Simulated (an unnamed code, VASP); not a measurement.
# Cross-check of Zr3B between VASP and the unnamed code

One calculation is typed for both programs; each brings its own data sets. How far apart do they land? The cell is generated by rule, not measured, and may not be a known phase. The cell is taken from a series of runs on this material, whose earlier steps may have relaxed, scaled, displaced or heated it; both programs get it as it stands.

Method: plane waves, with VASP 6.6.1 beside it; PBEsol, in the unnamed code.

The structure was built from a prototype and need not be the compound's stable phase.

## Step 1: Starting point

Symmetry: Pm-3m, No. 221, cubic system. The conventional cell has a = 4.101 Å, b = 4.101 Å, c = 4.101 Å, α = 90.00°, β = 90.00°, γ = 90.00°. Nearest to Zr lie 4 B at 2.90 Å and 8 Zr at 2.90 Å. Nearest to B lie 12 Zr at 2.90 Å. Farther neighbours are not listed.

Structure file:

```xyz
4
Lattice="4.1005 0.0000 0.0000 0.0000 4.1005 0.0000 0.0000 0.0000 4.1005" Properties=species:S:1:pos:R:3 pbc="T T T"
Zr    0.0000    2.0503    2.0503
Zr    2.0503    0.0000    2.0503
Zr    2.0503    2.0503    0.0000
B     0.0000    0.0000    0.0000
```

## Step 2: VASP: relaxation of cell and atoms, PBEsol

The relaxed volume is the usual yardstick between codes: in a stiff, nearly cubic crystal its relative difference is about their pressure difference at one cell divided by the bulk modulus.

Lines of VASP's logs that name or quote its potential files are left out.

INCAR reads:

```
SYSTEM = Zr3B
PREC = Accurate
ENCUT = 500
EDIFF = 1E-07
NELM = 120
ISMEAR = 0
SIGMA = 0.1
LREAL = .FALSE.
ALGO = Normal
GGA = PS
NBANDS = 25
LASPH = .TRUE.
LORBIT = 11
LWAVE = .FALSE.
LCHARG = .FALSE.
ISIF = 3
IBRION = 2
NSW = 80
EDIFFG = -0.005
GGA_COMPAT = .FALSE.
NELMIN = 4
KPAR = 2
```

POSCAR reads:

```
Zr3B
1.0
    4.1005440000      0.0000000000      0.0000000000
    0.0000000000      4.1005440000      0.0000000000
    0.0000000000      0.0000000000      4.1005440000
Zr B
3 1
Direct
    0.0000000000      0.5000000000      0.5000000000
    0.5000000000      0.0000000000      0.5000000000
    0.5000000000      0.5000000000      0.0000000000
    0.0000000000      0.0000000000      0.0000000000
```

KPOINTS reads:

```
Automatic mesh
0
Gamma
8 8 8
0 0 0
```

Potentials, in the order of the species: Zr_sv and B (PBE family, release 64).

Command:

```
mpirun -np 2 vasp_std
```

Numbers of over 12 decimals in the logs are rounded to 6 here.

Output:

```text
[banner, memory and clock lines left out]
running    2 mpi-ranks, on    1 nodes
 distrk:  each k-point on    1 cores,    2 groups
 distr:  one band on    1 cores,    1 groups

 POSCAR found type information on POSCAR ZrB
 POSCAR found :  2 types and       4 ions
|                                                                             |
|               ----> ADVICE to this user running VASP <----                  |
|                                                                             |
|     You enforced a specific xc type in the INCAR file but a different       |
|     [... a line on the potential file left out ...]
|     I HOPE YOU KNOW WHAT YOU ARE DOING!                                     |
|                                                                             |

 LDA part: xc-table for (Slater+PW92), standard interpolation
 POSCAR, INCAR and KPOINTS ok, starting setup
 FFT: planning ... GRIDC
 FFT: planning ... GRID_SOFT
 FFT: planning ... GRID
 WAVECAR not read
 entering main loop
       N       E                     dE             d eps       ncg     rms          rms(c)
DAV:   1     0.376212499139E+03    0.37621E+03   -0.20759E+04  1750   0.151E+03
DAV:   2    -0.363698613138E+01   -0.37985E+03   -0.37424E+03  1997   0.445E+02
DAV:   3    -0.337337941281E+02   -0.30097E+02   -0.29640E+02  3189   0.903E+01
DAV:   4    -0.352222083492E+02   -0.14884E+01   -0.14822E+01  2404   0.203E+01
DAV:   5    -0.352569939795E+02   -0.34786E-01   -0.34776E-01  2699   0.295E+00    0.260E+01
DAV:   6    -0.337426201468E+02    0.15144E+01   -0.68839E+00  1969   0.121E+01    0.113E+01
DAV:   7    -0.336222136811E+02    0.12041E+00   -0.96116E-01  2637   0.487E+00    0.419E+00
DAV:   8    -0.336254206564E+02   -0.32070E-02   -0.78414E-02  2466   0.189E+00    0.889E-01
DAV:   9    -0.336285671119E+02   -0.31465E-02   -0.16658E-02  2507   0.908E-01    0.250E-01
DAV:  10    -0.336286841606E+02   -0.11705E-03   -0.13619E-03  2331   0.270E-01    0.627E-02
DAV:  11    -0.336286743864E+02    0.97742E-05   -0.11265E-04  2748   0.761E-02    0.101E-02
DAV:  12    -0.336286722696E+02    0.21168E-05   -0.31474E-06  2588   0.121E-02    0.316E-03
DAV:  13    -0.336286714611E+02    0.80850E-06   -0.37389E-07  1988   0.478E-03    0.166E-03
DAV:  14    -0.336286712802E+02    0.18083E-06   -0.43798E-08  1426   0.149E-03    0.475E-04
DAV:  15    -0.336286712684E+02    0.11868E-07   -0.15896E-08  1205   0.864E-04
   1 F= -.33628671E+02 E0= -.33620278E+02  d E =-.336287E+02
 curvature:   0.00 expect dE= 0.000E+00 dE for cont linesearch  0.000E+00
 trial: gam= 0.00000 g(F)=  0.000E+00 g(S)=  0.417E-03 ort = 0.000E+00 (trialstep = 0.100E+01)
 search vector abs. value=  0.417E-03
 bond charge predicted
       N       E                     dE             d eps       ncg     rms          rms(c)
DAV:   1    -0.336328892309E+02   -0.42180E-02   -0.14724E-01  1767   0.335E+00    0.749E-01
DAV:   2    -0.336294934623E+02    0.33958E-02   -0.16974E-02  2140   0.966E-01    0.238E-01
DAV:   3    -0.336285600749E+02    0.93339E-03   -0.35579E-03  2496   0.407E-01    0.116E-01
DAV:   4    -0.336286281116E+02   -0.68037E-04   -0.56242E-04  2624   0.771E-02    0.597E-02
DAV:   5    -0.336286931937E+02   -0.65082E-04   -0.19189E-04  2973   0.647E-02    0.299E-02
DAV:   6    -0.336286992656E+02   -0.60719E-05   -0.33461E-05  2236   0.374E-02    0.109E-02
DAV:   7    -0.336286975072E+02    0.17584E-05   -0.96749E-06  2782   0.190E-02    0.128E-03
DAV:   8    -0.336286974645E+02    0.42754E-07   -0.80048E-07  2120   0.423E-03
   2 F= -.33628697E+02 E0= -.33620272E+02  d E =-.261961E-04
 trial-energy change:   -0.000026  1 .order   -0.000029   -0.000417    0.000359
 step:   0.5321(harm=  0.5371)  dis= 0.00000  next Energy=   -33.628782 (dE=-0.110E-03)
 bond charge predicted
       N       E                     dE             d eps       ncg     rms          rms(c)
DAV:   1    -0.336297057616E+02   -0.10083E-02   -0.32270E-02  1766   0.157E+00    0.353E-01
DAV:   2    -0.336289437826E+02    0.76198E-03   -0.37133E-03  2128   0.452E-01    0.111E-01
DAV:   3    -0.336287368773E+02    0.20691E-03   -0.77126E-04  2474   0.189E-01    0.545E-02
DAV:   4    -0.336287563540E+02   -0.19477E-04   -0.12278E-04  2647   0.364E-02    0.287E-02
DAV:   5    -0.336287764881E+02   -0.20134E-04   -0.33712E-05  2987   0.268E-02    0.140E-02
DAV:   6    -0.336287825612E+02   -0.60731E-05   -0.65844E-06  2442   0.155E-02    0.588E-03
DAV:   7    -0.336287819975E+02    0.56373E-06   -0.15729E-06  2667   0.739E-03    0.814E-04
DAV:   8    -0.336287821260E+02   -0.12854E-06   -0.87375E-08  1170   0.171E-03    0.590E-04
DAV:   9    -0.336287822279E+02   -0.10190E-06   -0.24163E-08   958   0.110E-03    0.167E-04
DAV:  10    -0.336287822242E+02    0.37462E-08   -0.10367E-08   955   0.615E-04
   3 F= -.33628782E+02 E0= -.33620372E+02  d E =-.110956E-03
 curvature:  -0.27 expect dE=-0.411E-09 dE for cont linesearch -0.411E-09
 trial: gam=-0.00191 g(F)=  0.428E-65 g(S)=  0.153E-08 ort = 0.798E-06 (trialstep = 0.906E+00)
 search vector abs. value=  0.100E-09
 reached required accuracy - stopping structural energy minimisation
```

OUTCAR, selected parts (step 2):

```text
ion  position               nearest neighbor table
   1  0.000  0.500  0.500-   2 2.90   3 2.90   4 2.90   3 2.90   4 2.90   2 2.90   4 2.90   4 2.90
                             2 2.90   3 2.90   3 2.90   2 2.90
   2  0.500  0.000  0.500-   1 2.90   3 2.90   4 2.90   3 2.90   4 2.90   1 2.90   3 2.90   3 2.90
                             1 2.90   4 2.90   4 2.90   1 2.90
   3  0.500  0.500  0.000-   1 2.90   2 2.90   4 2.90   1 2.90   2 2.90   2 2.90   4 2.90   2 2.90
                             1 2.90   4 2.90   1 2.90   4 2.90
   4  0.000  0.000  0.000-   1 2.90   2 2.90   3 2.90   1 2.90   2 2.90   1 2.90   3 2.90   1 2.90
                             2 2.90   3 2.90   2 2.90   3 2.90

  LATTYP: Found a simple cubic cell.
 ALAT       =     4.1005440000

 Subroutine GETGRP returns: Found 48 space group operations
 (whereof 48 operations were pure point group operations)

The static configuration has the point symmetry O_h .

 Found     35 irreducible k-points:

   k-points           NKPTS =     35   k-points in BZ     NKDIM =     35   number of bands    NBANDS=     25

   dimension x,y,z NGX =    30 NGY =   30 NGZ =   30
   dimension x,y,z NGXF=    60 NGYF=   60 NGZF=   60

   ENCUT  =  500.0 eV  36.75 Ry    6.06 a.u.   7.48  7.48  7.48*2*pi/ulx,y,z

   NELECT =      39.0000    total number of electrons

 k-points in reciprocal lattice and weights: Automatic mesh
   0.00000000  0.00000000  0.00000000       0.002
   0.12500000  0.00000000  0.00000000       0.012
   0.25000000  0.00000000  0.00000000       0.012
   0.37500000  0.00000000  0.00000000       0.012
   0.50000000  0.00000000  0.00000000       0.006
   0.12500000  0.12500000  0.00000000       0.023
   0.25000000  0.12500000  0.00000000       0.047
   0.37500000  0.12500000  0.00000000       0.047
   0.50000000  0.12500000  0.00000000       0.023
[...]
0.50000000  0.50000000  0.37500000       0.012
   0.50000000  0.50000000  0.50000000       0.002

 average (electrostatic) potential at core
       1 -73.0948       2 -73.0948       3 -73.0948       4 -23.2656

 E-fermi :   9.6921

 k-point     1 :       0.0000    0.0000    0.0000
  band No.  band energies     occupation
    ...
     15       7.4779      2.00000
     16       7.4779      2.00000
     17       7.5620      2.00000
     18       7.5620      2.00000
     19       7.5620      2.00000
     20      10.0580      0.00000
     21      10.0580      0.00000
     22      10.0580      0.00000
     23      12.7489      0.00000
     24      12.7489      0.00000
    ...

 k-point     2 :       0.1250    0.0000    0.0000
  band No.  band energies     occupation
    ...
     15       7.2745      2.00000
     16       7.6256      2.00000
     17       7.6256      2.00000
     18       7.6316      2.00000
     19       7.6908      2.00000
     20       9.9429      0.00039
     21       9.9429      0.00039
     22       9.9937      0.00002
     23      12.5329      0.00000
     24      13.1375      0.00000
    ...

 k-point     3 :       0.2500    0.0000    0.0000
  band No.  band energies     occupation
    ...
     15       6.6792      2.00000
     16       7.7286      2.00000
     17       7.7286      2.00000
     18       7.8184      2.00000
     19       8.2895      2.00000
     20       9.9194      0.00131
     21       9.9194      0.00131
     22      10.1344      0.00000
     23      12.0239      0.00000
     24      13.6081      0.00000
    ...

  Total        0.0002056      0.0002056      0.0002056      0.0000000      0.0000000     -0.0000000
  in kB        0.0047670      0.0047670      0.0047670      0.0000000      0.0000000     -0.0000000
  external PRESSURE =       0.0047670 kB  Pullay stress =       0.0000000 kB

  energy-cutoff  :      500.00
  volume of cell :       69.09
      direct lattice vectors                 reciprocal lattice vectors
     4.103368084 -0.000000000 -0.000000000     0.243702242 -0.000000000  0.000000000
     0.000000000  4.103368084 -0.000000000     0.000000000  0.243702242  0.000000000
    -0.000000000  0.000000000  4.103368084     0.000000000  0.000000000  0.243702242

 POSITION                                       TOTAL-FORCE (eV/Angst)
 -----------------------------------------------------------------------------------
      0.00000      2.05168      2.05168         0.000000      0.000000      0.000000
      2.05168     -0.00000      2.05168        -0.000000      0.000000      0.000000
      2.05168      2.05168     -0.00000        -0.000000      0.000000      0.000000
      0.00000      0.00000      0.00000        -0.000000      0.000000      0.000000
 -----------------------------------------------------------------------------------
    total drift:                                0.000000      0.000000     -0.000000

  FREE ENERGIE OF THE ION-ELECTRON SYSTEM (eV)
  ---------------------------------------------------
  free  energy   TOTEN  =       -33.6287822242 eV

  energy  without entropy=      -33.6119623143  energy(sigma->0) =      -33.62037227

 reached required accuracy - stopping structural energy minimisation

 total charge
# of ion       s       p       d       tot
------------------------------------------
    1        2.237   5.952   1.888  10.076
    2        2.237   5.952   1.888  10.076
    3        2.237   5.952   1.888  10.076
    4        0.635   0.870   0.000   1.505
--------------------------------------------------
tot          7.345  18.725   5.664  31.734

[... 3 further parts left out ...]
```

[end of part 1 of 2]

[Lines on the potential files, build, host, timing and source positions are cut from VASP's logs without a mark.]

[Logs are printed without paths, hosts, clocks, repeated set-up lines and the standing remarks that a program may print on its own settings, such as how far it seeks lower states.]

[Hosts, paths, dates, database ids (printed as entryN), source tags and the programs' standing remarks are cut or masked in the printed files.]

[VASP runs that did not converge can be left out without a line of their own.]
